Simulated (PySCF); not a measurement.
trifluoroiodomethane (CF$_{3}$I), singlet, geometry from GFN2-xTB (all electrons, no relativity); BLYP/3-21G run with PySCF.

Input for PySCF:
```python
from pyscf import gto, scf, dft

mol = gto.M(
    atom='''
F    -1.66535810    1.18875203   -0.23640787
C    -1.18219702   -0.02355094   -0.03090795
F    -1.66741670   -0.47662579    1.11129972
F    -1.60546198   -0.81050249   -1.00399960
I     0.97240214    0.01937154    0.02542297
''',
    basis='3-21g',
    verbose=4,
)

mf = dft.RKS(mol)
mf.xc = 'blyp'
mf.kernel()
```

### Question
Write the output that PySCF gives for this input, abridged.

### Answer

```
PySCF version 2.14.0

[INPUT] verbose = 4
[INPUT] num. atoms = 5
[INPUT] num. electrons = 86
[INPUT] charge = 0
[INPUT] spin (= nelec alpha-beta = 2S) = 0
[INPUT] symmetry False subgroup None
[INPUT] Mole.unit = angstrom
[INPUT] Symbol           X                Y                Z      unit          X                Y                Z       unit  Magmom
[INPUT]  1 F     -1.665358100000   1.188752030000  -0.236407870000 AA   -3.147070708326   2.246415766721  -0.446746127992 Bohr   0.0
[INPUT]  2 C     -1.182197020000  -0.023550940000  -0.030907950000 AA   -2.234028593077  -0.044504826576  -0.058407560572 Bohr   0.0
[INPUT]  3 F     -1.667416700000  -0.476625790000   1.111299720000 AA   -3.150960898526  -0.900692207004   2.100052113106 Bohr   0.0
[INPUT]  4 F     -1.605461980000  -0.810502490000  -1.003999600000 AA   -3.033883445602  -1.531627729378  -1.897284273173 Bohr   0.0
[INPUT]  5 I      0.972402140000   0.019371540000   0.025422970000 AA    1.837573727541   0.036606905211   0.048042450573 Bohr   0.0

nuclear repulsion = 464.344940834001
number of shells = 33
number of NR pGTOs = 141
number of NR cGTOs = 67
basis = 3-21g
ecp = {}

******** <class 'pyscf.dft.rks.RKS'> ********
method = RKS
initial guess = minao
damping factor = 0
level_shift factor = 0
DIIS = <class 'pyscf.scf.diis.CDIIS'>
diis_start_cycle = 1
diis_space = 8
diis_damp = 0
SCF conv_tol = 1e-09
SCF conv_tol_grad = None
SCF max_cycles = 50
direct_scf = True
direct_scf_tol = 1e-13
XC library pyscf.dft.libxc version 7.1.2
    S. Lehtola, C. Steigemann, M. J. T. Oliveira, and M. A. L. Marques,  SoftwareX 7, 1–5 (2018)
XC functionals = blyp
    A. D. Becke,  Phys. Rev. A 38, 3098 (1988)
    C. Lee, W. Yang, and R. G. Parr,  Phys. Rev. B 37, 785 (1988)
    B. Miehlich, A. Savin, H. Stoll, and H. Preuss,  Chem. Phys. Lett. 157, 200 (1989)
radial grids:
    Treutler-Ahlrichs [JCP 102, 346 (1995); DOI:10.1063/1.469408] (M4) radial grids

becke partition: Becke, JCP 88, 2547 (1988); DOI:10.1063/1.454033
pruning grids: <function nwchem_prune>
grids dens level: 3
symmetrized grids: False
atomic radii adjust function: <function treutler_atomic_radii_adjust>
small_rho_cutoff = 0
Set gradient conv threshold to 3.16228e-05
Initial guess from minao.
tot grids = 78864
init E= -7208.91789048085
  HOMO = -0.301585660402004  LUMO = -0.0793288855151451  gap/eV = 6.04791
cycle= 1 E= -7225.54888894633  delta_E= -16.6  |g|= 0.968  |ddm|= 2.56
  HOMO = -0.220354208273961  LUMO = -0.134879065256701  gap/eV = 2.32590
cycle= 2 E= -7224.99372669234  delta_E= 0.555  |g|= 2.01  |ddm|= 2.21
  HOMO = -0.230547542959793  LUMO = -0.0669073739534012  gap/eV = 4.45288
cycle= 3 E= -7225.7349373141  delta_E= -0.741  |g|= 0.108  |ddm|= 1.52
  HOMO = -0.233155971555083  LUMO = -0.0806580390932057  gap/eV = 4.14968
cycle= 4 E= -7225.73505717379  delta_E= -0.00012  |g|= 0.0755  |ddm|= 0.249
  HOMO = -0.238046361974983  LUMO = -0.0773096970262737  gap/eV = 4.37387
cycle= 5 E= -7225.7368406735  delta_E= -0.00178  |g|= 0.0157  |ddm|= 0.166
  HOMO = -0.23541918626754  LUMO = -0.0757301260144585  gap/eV = 4.34536
cycle= 6 E= -7225.73692698953  delta_E= -8.63e-05  |g|= 0.000384  |ddm|= 0.0343
  HOMO = -0.235497499777751  LUMO = -0.0758358966300303  gap/eV = 4.34461
cycle= 7 E= -7225.73692702974  delta_E= -4.02e-08  |g|= 0.000154  |ddm|= 0.0013
  HOMO = -0.235497285734797  LUMO = -0.0758220744244689  gap/eV = 4.34498
cycle= 8 E= -7225.73692704049  delta_E= -1.08e-08  |g|= 1.01e-05  |ddm|= 0.000439
  HOMO = -0.23549716389759  LUMO = -0.0758213099565159  gap/eV = 4.34500
cycle= 9 E= -7225.73692704054  delta_E= -4.73e-11  |g|= 1.15e-06  |ddm|= 1.61e-05
  HOMO = -0.235497074992119  LUMO = -0.0758211567496172  gap/eV = 4.34500
Extra cycle  E= -7225.73692704051  delta_E= 2.91e-11  |g|= 2.15e-06  |ddm|= 2.51e-06
converged SCF energy = -7225.73692704051
```
